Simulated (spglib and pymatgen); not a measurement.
**Ca(B2Pt3)2: one structure**

Space group P-3m1 (No. 164); a = 6.1150 Å, b = 6.1150 Å, c = 5.2835 Å, α = 90.00°, β = 90.00°, γ = 120.00°

```csv
atom,site,symmetry,x,y,z
Ca,1b,-3m.,0.0000,0.0000,0.5000
B,2d,3m.,0.3333,0.6667,0.4248
B,2d,3m.,0.3333,0.6667,0.0729
Pt,6i,.m.,0.5177,0.0354,0.2497
```

Q: List the strongest reflections for Ag Kα radiation (λ = 0.560885 Å).

A: Simulated powder pattern, Ag Kα, λ = 0.560885 Å (kinematic, ideal powder, no thermal factors, no anomalous dispersion; the 30 strongest lines at most, above 1 %, up to 2θ = 30°):

```csv
2θ (°),d (Å),I/Imax (%),hkl
6.07,5.296,53,(1 0 -1 0)
8.60,3.740,9.4,(0 1 -1 1)+(1 0 -1 1)
10.53,3.058,7.9,(1 1 -2 0)
12.16,2.648,100,(2 0 -2 0)
12.19,2.642,31,(0002)
13.63,2.364,21,(1 0 -1 2)+(0 1 -1 2)
16.11,2.002,8.7,(2 1 -3 0)
16.13,1.999,12,(1 1 -2 2)
17.23,1.872,15,(2 1 -3 1)+(1 2 -3 1)
17.25,1.870,73,(2 0 -2 2)+(0 2 -2 2)
18.28,1.765,3.5,(3 0 -3 0)
19.29,1.674,11,(0 3 -3 1)+(3 0 -3 1)
19.32,1.671,1.8,(1 0 -1 3)+(0 1 -1 3)
20.25,1.595,13,(1 2 -3 2)+(2 1 -3 2)
21.14,1.529,20,(2 2 -4 0)
22.03,1.468,7.3,(3 0 -3 2)+(0 3 -3 2)
24.46,1.324,11,(4 0 -4 0)
24.47,1.323,21,(2 2 -4 2)
24.49,1.322,4.4,(1 2 -3 3)+(2 1 -3 3)
24.52,1.321,5.5,(0004)
25.24,1.284,2.8,(1 3 -4 2)+(3 1 -4 2)
25.28,1.282,2.6,(1 0 -1 4)+(0 1 -1 4)
26.00,1.247,4.8,(3 0 -3 3)+(0 3 -3 3)
26.69,1.215,2.8,(3 2 -5 0)
27.40,1.184,12,(2 3 -5 1)+(3 2 -5 1)
27.41,1.184,14,(0 4 -4 2)+(4 0 -4 2)
27.45,1.182,22,(2 0 -2 4)+(0 2 -2 4)
28.77,1.129,5.5,(4 1 -5 1)+(1 4 -5 1)
29.44,1.104,5.2,(3 2 -5 2)+(2 3 -5 2)
29.47,1.102,2.8,(1 2 -3 4)+(2 1 -3 4)
```

The structure is the DFT-relaxed one (GGA, GGA+U or r2SCAN) of Materials Project entry mp-1227448. Worked out with spglib and pymatgen to 0.01 Å.
